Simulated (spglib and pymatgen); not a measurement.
## SrNb$_{2}$O$_{6}$: a form to analyse

Space group P2₁/c (No. 14); a = 7.738 Å, b = 5.632 Å, c = 11.161 Å, α = γ = 90.00°, β = 90.28°

```
atom  site  symmetry       x       y       z
----  ----  --------  ------  ------  ------
Sr      4e         1  0.2499  0.4646  0.0394
Nb      4e         1  0.0095  0.9745  0.1441
Nb      4e         1  0.4778  0.4681  0.3570
O       4e         1  0.2479  0.3532  0.3720
O       4e         1  0.2517  0.0338  0.1459
O       4e         1  0.5533  0.1407  0.2877
O       4e         1  0.9649  0.2204  0.0261
O       4e         1  0.5347  0.2212  0.0259
O       4e         1  0.0505  0.6356  0.2115
```

Primitive lattice vectors (Å):
```
 7.7378   0.0000   0.0000
 0.0000   5.6324   0.0000
-0.0551   0.0000  11.1609
```

**Question.** Give the reciprocal lattice vectors (with 2π) and the volume of the Brillouin zone.

**Answer.** rows in 1/Å:
```
0.8120  0.0000  0.0040
0.0000  1.1155  0.0000
0.0000  0.0000  0.5630
```

Zone volume 0.5100 Å⁻³.

**Question.** Reduce the Γ-centred 6×8×4 Monkhorst–Pack mesh by symmetry and time reversal: how many points are left?

**Answer.** 70 of 192.

Structure: Materials Project mp-4591, relaxed with DFT. Analysis: spglib and pymatgen, 0.01 Å.
